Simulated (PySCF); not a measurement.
Gas-phase reaction: CO2 + 4 CH3OCH3 = 6 CH3OH + 3 C

Computed with PySCF (xtb for GFN2) and rigid-rotor harmonic-oscillator thermochemistry at 1 bar. The comparison is the NASA 1993 polynomial table, which mixes measured and estimated data. † marks an energy on the PBE0/def2-TZVP geometry and frequencies; other levels use their own. MP2 and CCSD(T) freeze the core. Open shells (unrestricted): C (multiplicity 3); the rest are closed-shell singlets. GFN2 has no spin-polarisation term. Spin-orbit splitting is ignored; it lowers the true energy and changes the entropy of C. MP2 isn't extrapolated to the basis-set limit. CCSD(T) isn't extrapolated to the basis-set limit.

```json
[
 {"level": "table", "ΔH°(298 K), kJ": "2074.3"},
 {"level": "CCSD(T)/def2-TZVPP†", "ΔH°(298 K), kJ": "2020.8"},
 {"level": "GFN2-xTB", "ΔH°(298 K), kJ": "2914.7"},
 {"level": "MP2/def2-TZVPP†", "ΔH°(298 K), kJ": "…"},
 {"level": "PBE/def2-TZVP†", "ΔH°(298 K), kJ": "2238.0"},
 {"level": "PBE0/def2-QZVP†", "ΔH°(298 K), kJ": "…"},
 {"level": "r2SCAN/def2-TZVP†", "ΔH°(298 K), kJ": "…"},
 {"level": "LDA/def2-TZVP†", "ΔH°(298 K), kJ": "2519.2"},
 {"level": "ωB97X-V/def2-TZVP†", "ΔH°(298 K), kJ": "…"}
]
```

Q: What belongs in the gaps?

A: 
- MP2/def2-TZVPP†, ΔH°(298 K), kJ: 2121.5
- PBE0/def2-QZVP†, ΔH°(298 K), kJ: 2138.1
- r2SCAN/def2-TZVP†, ΔH°(298 K), kJ: 2156.2
- ωB97X-V/def2-TZVP†, ΔH°(298 K), kJ: 2131.6
